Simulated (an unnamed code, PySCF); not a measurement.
This triplet is an excited state, 0.63 eV above the relaxed singlet at the level frozen-core CCSD(T)/cc-pVTZ // B3LYP-D3(BJ)/def2-TZVP (unnamed code).

B3LYP has the VWN-RPA correlation part, as in Gaussian. 

Z-matrix (Å, degrees):
```
Si
C 1 1.8984
H 2 1.0912 1 110.41
H 2 1.0925 3 108.16 1 121.14
H 2 1.0925 3 108.14 4 117.84
Si 1 2.3261 2 121.53 3 -179.45
H 6 1.4812 1 107.41 2 179.97
H 6 1.4870 7 108.88 1 -121.36
H 6 1.4870 7 108.89 8 -117.11
```
Charge 0, spin multiplicity 3.

Question: What is the computed highest occupied spin orbital, total energy and dipole moment (B3LYP-D3(BJ)/def2-TZVP (PySCF))?

Answer: 
The highest occupied spin orbital is -4.93 eV and the total energy comes out as -16890.16 eV. The dipole moment is 1.06 D.
